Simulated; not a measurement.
# Gaps and decay in BeTe/ZnSe stacks, part 2 of 5

Wanted: band edges and complex bands along the stacking of BeTe/ZnSe. The crystals are BeTe zinc blende(111) and ZnSe zinc blende(111), on a common net of side 4.002 Å (+0.0 % and -1.4 % against typed lattice constants near PBE's). Layer spacings come from each crystal relaxed along the normal on that net, and the joins take bond lengths estimated from both crystals. The stacks are then relaxed. The first steps treat the bulk crystals alone.

PBE DFT, plane waves, PAW files (the session's first sound run).

So far, gap on path (eV): step 3 (the bulk crystal and its band edges, strain -0.0001 …) 2.02.

## (4) Relaxing along the normal, strain -0.014, crystal ZnSe zinc blende(111)

System of this step: ZnSe. Symmetry: R3m, No. 160, trigonal system. The conventional cell has a = 4.002 Å, b = 4.002 Å, c = 10.039 Å, α = 90.00°, β = 90.00°, γ = 120.00°. Nearest to Zn lie 4 Se at 2.46 to 2.51 Å. Nearest to Se lie 4 Zn at 2.46 to 2.51 Å. Farther neighbours and most contacts between anions are not listed.

The crystal is held to the common net and relaxed along the normal.

The input, input.yaml:

```yaml
crystal:
  lattice:
    - [4.002, 0.0, 0.0]
    - [-2.001, 3.4658336659, 0.0]
    - [0.0, 0.0, 10.0393512148]
  atoms:
    - { symbol: Zn, position: [0.0, 0.0, 0.0] }
    - { symbol: Se, position: [0.0, 0.0, 0.25] }
    - { symbol: Zn, position: [0.3333333333, 0.6666666667, 0.3333333333] }
    - { symbol: Se, position: [0.3333333333, 0.6666666667, 0.5833333333] }
    - { symbol: Zn, position: [0.6666666667, 0.3333333333, 0.6666666667] }
    - { symbol: Se, position: [0.6666666667, 0.3333333333, 0.9166666667] }
kpoints:
  mp_grid: { grid: [8, 8, 4] }
scf:
  occupations: { method: fixed }
  max_iter: 120
hamiltonian:
  xc: pbe
output: {}
relax:
  f_tol: 0.01
  max_steps: 40
  cell: { fix: [a, b, angles] }
```

Launch:

```bash
> dft run input.yaml --threads 4 --pin off --max-ram 10240MiB --backend cpu --events-out ev --progress --plain --runs-dir out
```

Numbers of over 12 decimals in the logs are rounded to 6 here.

What it wrote:

```text
[...]
Crystal: 6 atoms, lattice volume = 139.248 Å³
Basis set: ecut = 420 eV, 2757 PW (Γ), exchange–correlation on 54×54×144 points (8 copies of the dense FFT grid, shifted against one another)
Bands: 51, of which v1, the nominal top of the filled ones, is band 42 counted from 1 (41 counted from 0)
Symmetry: 18 space group operations
[...]
k-points: 35 of 256 (time reversal used)
[...]
SCF iter   1: F=—  HF=-26368.587449 eV  |F-HF|=—  |Δ(HF+E_count)|=         —  Δρ=8.02e-4  dr2=1.41e-3  ethr=1.77e-3  ⟨swp⟩=5.1  Hψ=6150  notcnv=0  defer=222
[...]
SCF iter   7: F=-26368.587168 eV  HF=-26368.587168 eV  |F-HF|=1.45e-7  |Δ(HF+E_count)|=   1.26e-6  Δρ=6.41e-6  dr2=9.67e-8  ethr=1.19e-10  ⟨swp⟩=3.5  Hψ=7546  notcnv=0
SCF 1 converged in 7 iterations: F = -26368.587168 eV  dr2 = 9.67e-8
[...]
relax step   1: F+E_penalty+E_count = -26368.58716832 eV  Δ(F+E_penalty+E_count) = +0.000e0 eV  max|allowed force component| = 1.246e-1 eV/Å  Δτ_max = 0.0000 Å  P = +0.919 GPa  Ω = 139.248 Å³  fix = [a, b, alpha, beta, gamma]  reactions: a +1.755, b +1.755 GPa  (7 SCF iters, dr2 threshold 1.00e-7 eV, accepted)
Crystal: 6 atoms, lattice volume = 138.918 Å³
Basis set: ecut = 420 eV, 2745 PW (Γ), exchange–correlation on 54×54×144 points (8 copies of the dense FFT grid, shifted against one another)
[...]
SCF iter   5: F=-26368.591282 eV  HF=-26368.591282 eV  |F-HF|=7.00e-8  |Δ(HF+E_count)|=   7.93e-7  Δρ=7.39e-6  dr2=1.10e-7  ethr=7.14e-10  ⟨swp⟩=3.0  Hψ=6565  notcnv=0
SCF 2 converged in 5 iterations: F = -26368.591282 eV  dr2 = 1.10e-7
relax step   2: F+E_penalty+E_count = -26368.59128167 eV  Δ(F+E_penalty+E_count) = -4.113e-3 eV  max|allowed force component| = 6.795e-2 eV/Å  Δτ_max = 0.0050 Å  P = +1.029 GPa  Ω = 138.918 Å³  energy of the carried Pulay correction = +1.081e-4 eV  fix = [a, b, alpha, beta, gamma]  reactions: a +1.705, b +1.705 GPa  (5 SCF iters, dr2 threshold 6.00e-7 eV, accepted)
Crystal: 6 atoms, lattice volume = 138.831 Å³
[...]
SCF iter   5: F=-26368.592732 eV  HF=-26368.592732 eV  |F-HF|=1.25e-7  |Δ(HF+E_count)|=   2.13e-6  Δρ=9.04e-6  dr2=1.46e-7  ethr=3.44e-10  ⟨swp⟩=3.0  Hψ=6945  notcnv=0
SCF 3 converged in 5 iterations: F = -26368.592732 eV  dr2 = 1.46e-7
relax step   3: F+E_penalty+E_count = -26368.59273196 eV  Δ(F+E_penalty+E_count) = -1.450e-3 eV  max|allowed force component| = 7.152e-3 eV/Å  Δτ_max = 0.0072 Å  P = +1.041 GPa  Ω = 138.831 Å³  energy of the carried Pulay correction = +1.368e-4 eV  fix = [a, b, alpha, beta, gamma]  reactions: a +1.562, b +1.562 GPa  (5 SCF iters, dr2 threshold 2.89e-7 eV, accepted)
[...]
SCF iter   6: F=-26368.592605 eV  HF=-26368.592605 eV  |F-HF|=1.46e-11  |Δ(HF+E_count)|=  5.82e-11  Δρ=9.69e-8  dr2=8.76e-12  ethr=1.00e-12  ⟨swp⟩=5.0  Hψ=6810  notcnv=0
SCF 4 converged in 6 iterations: F = -26368.592605 eV  dr2 = 8.76e-12
relax step   4: F+E_penalty+E_count = -26368.59260503 eV  Δ(F+E_penalty+E_count) = +1.269e-4 eV  max|allowed force component| = 7.194e-3 eV/Å  Δτ_max = 0.0000 Å  P = +1.040 GPa  Ω = 138.831 Å³  fix = [a, b, alpha, beta, gamma]  reactions: a +1.562, b +1.562 GPa  stress off target by 2.82e-3 GPa on what of the cell is left free  SCF on the basis re-selected at this cell (its energy is not comparable with the rows above)  (6 SCF iters)
basis re-selected at this cell: Δ(F+E_penalty+E_count) = +1.269e-4 eV, ΔP = -0.000 GPa vs the last step (what re-selecting the basis moved, of the pressure what is left beyond the Pulay correction that the steps carried, after the strain that the cell walked since its last selection, with what the two solves' SCF thresholds leave and, on support functions, any second-order correction that the steps lacked; it is no m [...]
SCF converged after 6 iterations
Free energy (F): -26368.592605 eV
[...]
Internal energy: -26368.592605 eV  (E = F + TS)
E sigma→0 (E₀):  -26368.592605 eV
Fermi energy:    6.593391 eV
[...]
--- Forces (eV/Å), atoms counted from 1 ---
  atom   1  Zn    -0.00000000     0.00000000    -0.00719433
  atom   2  Se     0.00000000    -0.00000000     0.00719431
  atom   3  Zn     0.00000000     0.00000000    -0.00719433
  atom   4  Se     0.00000000    -0.00000000     0.00719431
  atom   5  Zn     0.00000000     0.00000000    -0.00719433
  atom   6  Se     0.00000000    -0.00000000     0.00719431
  max |Σ_I F_I| component: 7.29e-8 eV/Å
--- Stress (GPa, compression-positive) ---
        1.562148      -0.000000       0.000000
        0.000000       1.562148       0.000000
        0.000000       0.000000      -0.002817
  P = ⅓ Tr σ = 1.0405 GPa (10.405 kbar)
--- Relaxed structure (3 steps of the walk, 3 accepted, 1 SCFs on fresh bases) ---
[...]
cell:  # Å, volume = 138.8308 Å³
    - [4.002000, 0, 0]
    - [-2.001000, 3.465834, 0]
    - [0, 0, 10.009235]
  atoms:
    - { symbol: Zn, position: [4.561982882094117e-19, 1.3034236805983235e-19, 0.0012159] }
    - { symbol: Se, position: [-4.5619828820941165e-19, -1.303423680598323e-19, 0.248784] }
    - { symbol: Zn, position: [0.333333, 0.666667, 0.334549] }
    - { symbol: Se, position: [0.333333, 0.666667, 0.582117] }
    - { symbol: Zn, position: [0.666667, 0.333333, 0.667883] }
    - { symbol: Se, position: [0.666667, 0.333333, 0.915451] }
```

Wall time 17 s (4 threads of AMD EPYC 7R43, shared host); peak memory 0.6 GiB.

Relaxation path:

```
step  energy less that of the first step (eV)  largest force component (eV/Å)  pressure (GPa)  volume (Å³)
   1                                   0.0000                          0.1246            0.92       139.25
   2                                  -0.0041                          0.0680            1.03       138.92
   3                                  -0.0056                          0.0072            1.04       138.83
  4*                                  -0.0054                          0.0072            1.04       138.83
```

Relaxation steps marked * repeat the geometry before them on a plane-wave basis chosen anew for their cell, so energy and pressure can jump there.

The run keeps the 18 symmetry operations that it works with, so distortions that break them were not tested.

```
conventional cell, symmetrised  before   after  change
                         a (Å)   4.002   4.002  -0.0 %
                         b (Å)   4.002   4.002  -0.0 %
                         c (Å)  10.039  10.009  -0.3 %
              volume (Å³/atom)   23.21   23.14  -0.3 %
```

The atoms that moved most (Å, as changes of fractional coordinates times the final cell):

```
atom     dx     dy      dz  length
 Zn3  0.000  0.000   0.012   0.012
 Zn1  0.000  0.000   0.012   0.012
 Se4  0.000  0.000  -0.012   0.012
 Se6  0.000  0.000  -0.012   0.012
 Se2  0.000  0.000  -0.012   0.012
 Zn5  0.000  0.000   0.012   0.012
```

Final coordinates:

```cif
data_structure
_symmetry_space_group_name_H-M 'P 1'
_symmetry_Int_Tables_number 1
_cell_length_a 4.0020
_cell_length_b 4.0020
_cell_length_c 10.0092
_cell_angle_alpha 90.000
_cell_angle_beta 90.000
_cell_angle_gamma 120.000
_cell_volume 138.83
loop_
_atom_site_label
_atom_site_type_symbol
_atom_site_fract_x
_atom_site_fract_y
_atom_site_fract_z
_atom_site_occupancy
Zn1 Zn 0.00000 0.00000 0.00122 1
Se2 Se 0.00000 0.00000 0.24878 1
Zn3 Zn 0.33333 0.66667 0.33455 1
Se4 Se 0.33333 0.66667 0.58212 1
Zn5 Zn 0.66667 0.33333 0.66788 1
Se6 Se 0.66667 0.33333 0.91545 1
```

Numbers from this step:

```
free energy  : -26368.5926 eV
Fermi energy : 6.593 eV
pressure     : 1.040 GPa
```

The relaxation ends with a largest force component of 0.0072 eV/Å.

## (5) Band edges, strain -0.014, crystal ZnSe zinc blende(111)

The band edges of the next crystal.

The input, input.yaml:

```yaml
crystal:
  lattice:
    - [4.002, 0.0, 0.0]
    - [-2.001, 3.4658336659, 0.0]
    - [0.0, 0.0, 10.0092352352]
  atoms:
    - { symbol: Zn, position: [0.0, 0.0, 0.0012159024] }
    - { symbol: Se, position: [0.0, 0.0, 0.2487840976] }
    - { symbol: Zn, position: [0.3333333333, 0.6666666667, 0.3345492357] }
    - { symbol: Se, position: [0.3333333333, 0.6666666667, 0.582117431] }
    - { symbol: Zn, position: [0.6666666667, 0.3333333333, 0.667882569] }
    - { symbol: Se, position: [0.6666666667, 0.3333333333, 0.9154507643] }
kpoints:
  mp_grid: { grid: [8, 8, 4] }
  band_path: { path: [VBM, CBM], npoints: 24 }
scf:
  occupations: { method: fixed }
  max_iter: 120
hamiltonian:
  xc: pbe
output:
  eigenvalues: true
checkpoint:
  write: ZnSe.run
  compress: false
  write_wavefunctions: false
```

What it wrote:

```text
[...]
Crystal: 6 atoms, lattice volume = 138.831 Å³
Basis set: ecut = 420 eV, 2745 PW (Γ)
Bands: 51, of which v1, the nominal top of the filled ones, is band 42 counted from 1 (41 counted from 0)
Symmetry: 18 space group operations
[...]
k-points: 35 of 256 (time reversal used)
[...]
SCF iter   1: F=—  HF=-26368.593111 eV  |F-HF|=—  |Δ(HF+E_count)|=         —  Δρ=8.14e-4  dr2=1.38e-3  ethr=1.77e-3  ⟨swp⟩=5.2  Hψ=6158  notcnv=0  defer=221
[...]
SCF iter   8: F=-26368.592705 eV  HF=-26368.592705 eV  |F-HF|=1.64e-9  |Δ(HF+E_count)|=   5.14e-8  Δρ=1.27e-6  dr2=2.12e-9  ethr=1.14e-10  ⟨swp⟩=3.9  Hψ=4730  notcnv=0
SCF 1 converged in 8 iterations: F = -26368.592705 eV  dr2 = 2.12e-9
[...]
SCF converged after 8 iterations
Free energy (F): -26368.592705 eV
[...]
Internal energy: -26368.592705 eV  (E = F + TS)
E sigma→0 (E₀):  -26368.592705 eV
Fermi energy:    6.593394 eV
[...]
--- Band table (eV; the first three rows and the last of 35) ---
  k-point 0: bands = [... 38 lower, 5.9605, 6.4676, 6.5934, 6.5934, 7.7678, 9.3343, 9.3343, 12.2182, ... 5 higher]
  k-point 1: bands = [... 38 lower, 6.1513, 6.1513, 6.5281, 6.5281, 8.3934, 9.2584, 9.3582, 12.1736, ... 5 higher]
  k-point 2: bands = [... 38 lower, 6.3602, 6.3602, 6.3602, 6.3602, 9.0976, 9.0976, 9.2259, 12.3191, ... 5 higher]
  k-point 34: bands = [... 38 lower, 4.2006, 4.5010, 4.5010, 5.0851, 10.6362, 11.2242, 11.2242, 12.0187, ... 5 higher]
```

It took 21 s on 4 threads; peak memory 0.59 GiB.

Numbers from this step:

| Item | Value |
| --- | --- |
| free energy | -26368.5927 eV |
| gap on the k-mesh | 1.174 eV |
| gap on path | 1.174 eV, by band count; negative where bands overlap |
| edge places on path | 0, 0 1/A along the path |

Levels at VBM (eV): -6.53, -6.52, -6.52, -6.45, -6.45, -6.45, -6.45, -6.36, -6.36, -6.17, -6.17, -6.16, -6.16, -6.16, -6.16, -4.10, -4.10, -0.63, -0.63, -0.63, -0.63, -0.13, 0.00, 0.00, 1.17, 2.74, 2.74, 5.62, 5.86, 5.86, 6.53, 6.53, 6.53.

The searched edges give 1.17 eV, as on the mesh.

## (6) Relaxing the interfaces, stack BeTe 6 / ZnSe 2, atomic layers of each crystal 6×2

System of this step: BeTe (6) / ZnSe (2). The cell holds 8 atoms: 3 Te, 3 Be, 1 Se and 1 Zn. Its edges and angles: a = 4.002 Å, b = 4.002 Å, c = 13.350 Å, α = 98.6°, β = 81.4°, γ = 120.0°. Regions: 0: BeTe, 6 atoms (3 Te and 3 Be); 1: ZnSe, 2 atoms (1 Se and 1 Zn). The structure's axis is c.

The stack is relaxed at a fixed cell, since the spacings at the joins were only estimated. The total length stays as laid.

The input, input.yaml:

```yaml
crystal:
  lattice:
    - [4.002, 0.0, 0.0]
    - [-2.001, 3.4658336659, 0.0]
    - [2.001, -1.1552778886, 13.1485059714]
  atoms:
    - { symbol: Te, position: [0.0, 0.0, 0.0] }
    - { symbol: Be, position: [0.3125837587, 0.6874162413, 0.0622487239] }
    - { symbol: Te, position: [0.2504164838, 0.7495835162, 0.2487505487] }
    - { symbol: Be, position: [0.5630002425, 0.4369997575, 0.3109992726] }
    - { symbol: Te, position: [0.5008329675, 0.4991670325, 0.4975010975] }
    - { symbol: Be, position: [-0.1865832738, 0.1865832738, 0.5597498214] }
    - { symbol: Se, position: [-0.2434996093, 0.2434996093, 0.7304988278] }
    - { symbol: Zn, position: [0.0680709615, 0.9319290385, 0.7957871156] }
kpoints:
  mp_grid: { grid: [8, 8, 2] }
scf:
  occupations: { method: fixed }
  max_iter: 120
hamiltonian:
  xc: pbe
output:
  eigenvalues: false
  forces: true
relax:
  f_tol: 0.02
  max_steps: 40
```

What it wrote:

```text
Warning: crystal.symmetry: narrowed to the stabiliser of the k-point mesh — unitary ops 6 → 2; excluded 4 operations that carry a point of the 8×8×2 mesh (shift [0, 0, 0]) off the mesh (the run samples exactly the mesh kpoints.mp_grid names, as under crystal.symmetry.detect: false, and its converged state has the mesh's symmetry, not the crystal's; ε∞, the Born charges and the force constants of a linear response (`dielectric:` by the response, `phonons.method: dfpt`) are averaged over those of the crystal's operations that the state keeps within a tolerance, where `mesh_tensors`, `unaveraged_element` or `gamma_mean_max_change_ev_ang2` stands beside them; [rest of the remark cut]
settings of this run that can trade accuracy for cost: output.eigenvalues: false. Do not mix this run's numbers with those of runs without the same settings; the input reference describes each key
[...]
Crystal: 8 atoms, lattice volume = 182.373 Å³
Basis set: ecut = 420 eV, 3571 PW (Γ), exchange–correlation on 54×54×180 points (8 copies of the dense FFT grid, shifted against one another)
Bands: 50, of which v1, the nominal top of the filled ones, is band 41 counted from 1 (40 counted from 0)
Symmetry: 2 space group operations
k-points: 42 of 128 (time reversal used)
[...]
SCF iter   1: F=—  HF=-30009.949225 eV  |F-HF|=—  |Δ(HF+E_count)|=         —  Δρ=7.79e-4  dr2=7.06e-3  ethr=1.77e-3  ⟨swp⟩=6.1  Hψ=7803  notcnv=0  defer=266
[...]
SCF iter   6: F=-30009.946950 eV  HF=-30009.946949 eV  |F-HF|=2.56e-7  |Δ(HF+E_count)|=   3.29e-6  Δρ=1.84e-5  dr2=6.05e-7  ethr=7.93e-9  ⟨swp⟩=3.1  Hψ=7904  notcnv=0
SCF 1 converged in 6 iterations: F = -30009.946950 eV  dr2 = 6.05e-7
[...]
relax step   1: F+E_penalty+E_count = -30009.94694956 eV  Δ(F+E_penalty+E_count) = +0.000e0 eV  max|allowed force component| = 1.116e-1 eV/Å  Δτ_max = 0.0000 Å  (6 SCF iters, dr2 threshold 1.00e-5 eV, accepted)
[...]
SCF iter   6: F=-30009.947563 eV  HF=-30009.947562 eV  |F-HF|=2.05e-7  |Δ(HF+E_count)|=   1.68e-7  Δρ=9.67e-6  dr2=2.78e-7  ethr=9.48e-10  ⟨swp⟩=5.0  Hψ=7974  notcnv=0
SCF 2 converged in 6 iterations: F = -30009.947563 eV  dr2 = 2.78e-7
relax step   2: F+E_penalty+E_count = -30009.94756254 eV  Δ(F+E_penalty+E_count) = -6.130e-4 eV  max|allowed force component| = 8.185e-2 eV/Å  Δτ_max = 0.0215 Å  (6 SCF iters, dr2 threshold 7.78e-7 eV, accepted)
SCF iter   1: F=—  HF=-30009.948953 eV  |F-HF|=—  |Δ(HF+E_count)|=         —  Δρ=8.96e-4  dr2=1.27e-3  ethr=1.64e-5  ⟨swp⟩=5.3  Hψ=4180  notcnv=0  defer=168
[...]
SCF iter   6: F=-30009.948622 eV  HF=-30009.948622 eV  |F-HF|=3.50e-8  |Δ(HF+E_count)|=   6.13e-8  Δρ=7.41e-6  dr2=1.34e-7  ethr=5.11e-10  ⟨swp⟩=5.0  Hψ=7896  notcnv=0
SCF 3 converged in 6 iterations: F = -30009.948622 eV  dr2 = 1.34e-7
relax step   3: F+E_penalty+E_count = -30009.94862243 eV  Δ(F+E_penalty+E_count) = -1.060e-3 eV  max|allowed force component| = 3.707e-2 eV/Å  Δτ_max = 0.0175 Å  (6 SCF iters, dr2 threshold 4.19e-7 eV, accepted)
SCF iter   1: F=—  HF=-30009.948716 eV  |F-HF|=—  |Δ(HF+E_count)|=         —  Δρ=1.44e-4  dr2=3.01e-5  ethr=3.51e-7  ⟨swp⟩=3.3  Hψ=3755  notcnv=0  defer=168
[...]
SCF iter   5: F=-30009.948705 eV  HF=-30009.948705 eV  |F-HF|=2.52e-9  |Δ(HF+E_count)|=   1.85e-8  Δρ=3.14e-6  dr2=2.26e-8  ethr=1.22e-10  ⟨swp⟩=4.3  Hψ=7140  notcnv=0
SCF 4 converged in 5 iterations: F = -30009.948705 eV  dr2 = 2.26e-8
relax step   4: F+E_penalty+E_count = -30009.94870512 eV  Δ(F+E_penalty+E_count) = -8.268e-5 eV  max|allowed force component| = 3.782e-3 eV/Å  Δτ_max = 0.0032 Å  (5 SCF iters, accepted)
SCF converged after 5 iterations
Free energy (F): -30009.948705 eV
[...]
Internal energy: -30009.948705 eV  (E = F + TS)
E sigma→0 (E₀):  -30009.948705 eV
Fermi energy:    7.127476 eV
[...]
--- Forces (eV/Å), atoms counted from 1 ---
  atom   1  Te     0.00000352    -0.00000203    -0.00125797
  atom   2  Be    -0.00000458     0.00000264     0.00313548
  atom   3  Te     0.00000238    -0.00000138    -0.00379413
  atom   4  Be    -0.00000402     0.00000232     0.00328322
  atom   5  Te     0.00000641    -0.00000370    -0.00111838
  atom   6  Be    -0.00000788     0.00000455    -0.00188335
  atom   7  Se    -0.00000243     0.00000140     0.00094546
  atom   8  Zn     0.00000628    -0.00000363     0.00059171
  max |Σ_I F_I| component: 9.80e-5 eV/Å
--- Relaxed structure (4 steps of the walk, 4 accepted, 0 SCFs on fresh bases) ---
  F+E_penalty+E_count = -30009.94870512 eV   max|allowed force component| = 3.782e-3 eV/Å
  atoms:
    - { symbol: Te, position: [0.000155668, -0.000155668, -0.000459928] }
    - { symbol: Be, position: [0.312774, 0.687226, 0.061679] }
    - { symbol: Te, position: [0.250552, 0.749448, 0.248308] }
    - { symbol: Be, position: [0.563022, 0.436978, 0.310899] }
    - { symbol: Te, position: [0.500901, 0.499099, 0.497272] }
    - { symbol: Be, position: [-0.186876, 0.186876, 0.560611] }
    - { symbol: Se, position: [-0.243444, 0.243444, 0.730382] }
    - { symbol: Zn, position: [0.067736, 0.932264, 0.796844] }
[...]
```

Wall time 27 s (4 threads); peak memory 0.73 GiB; 1.7 min of CPU time.

The steps of the relaxation:

```
step  energy less that of the first step (eV)  largest force component (eV/Å)
   1                                   0.0000                          0.1116
   2                                  -0.0006                          0.0818
   3                                  -0.0017                          0.0371
   4                                  -0.0018                          0.0038
```

The atoms that moved most (Å):

```
atom     dx     dy      dz  length
 Zn8  0.000  0.000   0.014   0.014
 Be6  0.000  0.000   0.011   0.011
 Be2  0.000  0.000  -0.007   0.007
 Te1  0.000  0.000  -0.006   0.006
 Te3  0.000  0.000  -0.006   0.006
```

This step gave:

```yaml
free_energy: -30009.9487 eV
fermi_energy: 7.127 eV
```

The largest force component on a free atom ends at 0.0038 eV/Å.

(Part 2 of 5 ends here.)

[Logs are printed without paths, hosts, clocks, repeated set-up lines and the standing remarks that a program may print on its own settings, such as how far it seeks lower states.]

[Hosts, paths, dates, database ids (printed as entryN), source tags and the programs' standing remarks are cut or masked in the printed files.]
